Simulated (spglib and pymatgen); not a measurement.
## La3Ir2: one structure

A powder of La$_{3}$Ir$_{2}$ is trigonal.

Simulated powder pattern, Cu Kα, λ = 1.54184 Å (kinematic, ideal powder, no thermal factors, no anomalous dispersion; the 18 strongest lines at most, above 1 %, up to 2θ = 90°):

```json
[
 {"2θ (°)": "12.55", "I/Imax (%)": "34"},
 {"2θ (°)": "19.96", "I/Imax (%)": "29"},
 {"2θ (°)": "25.17", "I/Imax (%)": "16"},
 {"2θ (°)": "30.63", "I/Imax (%)": "49"},
 {"2θ (°)": "31.13", "I/Imax (%)": "37"},
 {"2θ (°)": "32.39", "I/Imax (%)": "94"},
 {"2θ (°)": "34.93", "I/Imax (%)": "98"},
 {"2θ (°)": "36.83", "I/Imax (%)": "100"},
 {"2θ (°)": "37.07", "I/Imax (%)": "65"},
 {"2θ (°)": "42.61", "I/Imax (%)": "21"},
 {"2θ (°)": "43.59", "I/Imax (%)": "15"},
 {"2θ (°)": "47.13", "I/Imax (%)": "21"},
 {"2θ (°)": "47.33", "I/Imax (%)": "16"},
 {"2θ (°)": "49.99", "I/Imax (%)": "18"},
 {"2θ (°)": "51.66", "I/Imax (%)": "16"},
 {"2θ (°)": "52.27", "I/Imax (%)": "20"},
 {"2θ (°)": "52.83", "I/Imax (%)": "16"},
 {"2θ (°)": "67.55", "I/Imax (%)": "19"}
]
```

### Question
What lattice and cell parameters give these lines?

### Answer
Centring R, a = b = 8.899 Å, c = 17.513 Å, α = β = 90.00°, γ = 120.00°. Lines: 12.55° (1 0 -1 1), 19.96° (1 1 -2 0), 25.17° (1 1 -2 3)+(2 -1 -1 3), 30.63° (0006), 31.13° (2 1 -3 1)+(3 -1 -2 1), 32.39° (1 2 -3 2)+(3 -2 -1 2), 34.93° (3 0 -3 0), 36.83° (1 1 -2 6)+(2 -1 -1 6), 37.07° (3 -1 -2 4)+(2 1 -3 4), 42.61° (4 -3 -1 1), 43.59° (4 -1 -3 2)+(3 1 -4 2), 47.13° (3 0 -3 6)+(0 3 -3 6), 47.33° (4 -3 -1 4)+(1 3 -4 4), 49.99° (4 -1 -3 5)+(3 1 -4 5), 51.66° (4 -2 -2 6)+(2 2 -4 6), 52.27° (3 -2 -1 8)+(1 2 -3 8), 52.83° (2 3 -5 2)+(5 -3 -2 2), 67.55° (1 1 -2 12)+(2 -1 -1 12). The structure behind the pattern has space group R-3, hexagonal axes (No. 148); the lines alone need not fix it.

The structure is the DFT-relaxed one (GGA, GGA+U or r2SCAN) of Materials Project entry mp-1104303. (spglib and pymatgen; tolerance 0.01 Å.)
